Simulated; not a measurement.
We look at the energy to part HC (I2₁3) into free C6H6 molecules, per molecule. Reaction: 6 HC (I2₁3) → C6H6 (gas).

HC (I2₁3), 8 atoms in the cell; this is a structure built by hand that this text hasn't matched to a measured one, k-point mesh 10×10×10 on the run's own vectors.
```yaml
crystal:
  lattice:
    - [-2.16042, 2.16042, 2.16042]
    - [2.16042, -2.16042, 2.16042]
    - [2.16042, 2.16042, -2.16042]
  atoms:
    - { symbol: C, position: [0.32196, 0.32196, 0.32196] }
    - { symbol: C, position: [0.50000, 0.00000, 0.17804] }
    - { symbol: C, position: [0.00000, 0.17804, 0.50000] }
    - { symbol: C, position: [0.17804, 0.50000, 0.00000] }
    - { symbol: H, position: [0.61270, 0.61270, 0.61270] }
    - { symbol: H, position: [0.50000, 0.00000, 0.88730] }
    - { symbol: H, position: [0.00000, 0.88730, 0.50000] }
    - { symbol: H, position: [0.88730, 0.50000, 0.00000] }
```

An isolated C6H6 molecule (singlet) in a box of 15 × 16 × 12 Å.
```xyz
12

C      0.0000     1.3968     0.0000
C      1.2097     0.6984     0.0000
C      1.2097    -0.6984     0.0000
C      0.0000    -1.3968     0.0000
C     -1.2097    -0.6984     0.0000
C     -1.2097     0.6984     0.0000
H      0.0000     2.4874     0.0000
H      2.1542     1.2437     0.0000
H      2.1542    -1.2437     0.0000
H      0.0000    -2.4874     0.0000
H     -2.1542    -1.2437     0.0000
H     -2.1542     1.2437     0.0000
```

Computed with an electronic-structure code (plane waves, PAW), the program's default PAW set, cutoff 420 eV, 500 eV for r2SCAN. The structures are at rest with PBE; other levels are single points on them. HSE06 runs on coarser k-point meshes, mended by the PBE difference between the two meshes. Neutral cells; Fermi-Dirac smearing of at most 0.05 eV in the solids, energies taken to zero width. The lattices are those relaxed with PBE, so at other levels the solids can be strained, which adds to the spread. A dispersion term (D3(BJ), or D4 for r2SCAN) was computed beside these levels and is taken off wherever the name lacks it. Nuclei at rest; no vibrational terms. No structure search was made; lower ones may exist.

### Question
Estimate the value that r2SCAN returns for this input.

### Answer
-1.78 eV, for 6 HC (I2₁3) → C6H6 (gas).

### Question
How does the value move with the functional?

### Answer
| Method | value (eV) | less r2SCAN |
|---|---|---|
| HSE06 | -1.96 | -0.18 |

The levels span 0.18 eV, from HSE06 (-1.96) to r2SCAN (-1.78).

The program is a quantum-chemistry and plane-wave code.
